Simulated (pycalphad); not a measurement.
An equivalent pycalphad script:

```python
from pycalphad import Database, equilibrium, calculate, variables as v
import numpy as np
db = Database('COST507.tdb')
comps = ['CU', 'Y', 'VA']
phases = ['BCC_A2', 'CU2Y_H', 'CU2Y_R', 'CU4Y', 'CU6Y', 'CU7Y2', 'CUY', 'FCC_A1', 'HCP_A3', 'LIQUID']
eq = equilibrium(db, comps, phases, {v.X('Y'): 0.279, v.T: np.arange(2000, 499, -25), v.P: 101325, v.N: 1}, output=['HM', 'SM'])
```

CALPHAD calculation (pycalphad, COST 507 light-alloy database (1999)), 1 atm. The database dates from 1999; later assessments differ in places, in temperatures and in the compounds included. Amounts are mole fractions of atoms. Diffusion is slow at the low end, where real alloys seldom reach equilibrium.

Results at three of the temperatures:

```
T = 1550.00 K, P = 101325 Pa, N = 1 mol of atoms
G = -113466 J/mol, H = 29398 J/mol, S = 92.17 J/(mol K)  (SER reference)
chemical potentials (J/mol): Cu -99801, Y -148779
phase             fraction      x(Cu)       x(Y)
LIQUID              1.0000     0.7210     0.2790
```

```
T = 1175.00 K, P = 101325 Pa, N = 1 mol of atoms
G = -80597 J/mol, H = 16049 J/mol, S = 82.25 J/(mol K)  (SER reference)
chemical potentials (J/mol): Cu -68301, Y -112372
phase             fraction      x(Cu)       x(Y)
LIQUID              0.9504     0.7180     0.2820
CU7Y2               0.0496     0.7778     0.2222
```

```
T = 575.00 K, P = 101325 Pa, N = 1 mol of atoms
G = -42671 J/mol, H = -13043 J/mol, S = 51.53 J/(mol K)  (SER reference)
chemical potentials (J/mol): Cu -33558, Y -66222
phase             fraction      x(Cu)       x(Y)
CU2Y_R              0.5110     0.6667     0.3333
CU7Y2               0.4890     0.7778     0.2222
```

Changes of the phase set, refined by bisection:

```json
[
 {"T (K)": "1179.0", "phases above": "LIQUID", "phases below": "CU7Y2 + LIQUID"},
 {"T (K)": "1148.6", "phases above": "CU7Y2 + LIQUID", "phases below": "CU2Y_H + CU7Y2"},
 {"T (K)": "1128.0", "phases above": "CU2Y_H + CU7Y2", "phases below": "CU2Y_R + CU7Y2"}
]
```

Database names, with the compositions (at.%) that they take in these runs: CU7Y2: Cu 78 Y 22; CU2Y_R: Cu 67 Y 33.
